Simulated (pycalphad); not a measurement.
An equivalent pycalphad script:

```python
from pycalphad import Database, equilibrium, calculate, variables as v
import numpy as np
db = Database('COST507.tdb')
comps = ['AL', 'CU', 'VA']
phases = ['ALCU_DELTA', 'ALCU_EPSILON', 'ALCU_ETA', 'ALCU_PRIME', 'ALCU_THETA', 'ALCU_ZETA', 'BCC_A2', 'FCC_A1', 'GAMMA_D83', 'GAMMA_H', 'LIQUID']
eq = equilibrium(db, comps, phases, {v.X('CU'): 0.6705, v.T: np.arange(2050, 499, -75), v.P: 101325, v.N: 1}, output=['HM', 'SM'])
```

CALPHAD calculation (pycalphad, COST 507 light-alloy database (1999)), 1 atm. These are 1990s assessments: newer ones move some temperatures and phases. Phase fractions are per mole of atoms. Kinetics are ignored, which matters at the lower temperatures.

Results at three of the temperatures:

```
T = 1975.00 K, P = 101325 Pa, N = 1 mol of atoms
G = -149648 J/mol, H = 45093 J/mol, S = 98.60 J/(mol K)  (SER reference)
chemical potentials (J/mol): Al -164269, Cu -142462
phase             fraction      x(Al)      x(Cu)
LIQUID              1.0000     0.3295     0.6705
```

```
T = 775.00 K, P = 101325 Pa, N = 1 mol of atoms
G = -51372 J/mol, H = -6217 J/mol, S = 58.26 J/(mol K)  (SER reference)
chemical potentials (J/mol): Al -61098, Cu -46593
phase             fraction      x(Al)      x(Cu)
GAMMA_D83           1.0000     0.3295     0.6705
```

```
T = 700.00 K, P = 101325 Pa, N = 1 mol of atoms
G = -47124 J/mol, H = -8632 J/mol, S = 54.99 J/(mol K)  (SER reference)
chemical potentials (J/mol): Al -57192, Cu -42176
phase             fraction      x(Al)      x(Cu)
GAMMA_D83           1.0000     0.3295     0.6705
```

Changes of the phase set, refined by bisection:

| T (K) | phases above | phases below |
|---|---|---|
| 1291.5 | liquid | GAMMA_H + liquid |
| 1245.3 | GAMMA_H + liquid | GAMMA_H |
| 1106.4 | GAMMA_H | GAMMA_D83 + GAMMA_H |
| 1087.5 | GAMMA_D83 + GAMMA_H | GAMMA_D83 |

Database names, with the compositions (at.%) that they take in these runs: GAMMA_H: Cu 67 Al 33; GAMMA_D83: Cu 67 Al 33.
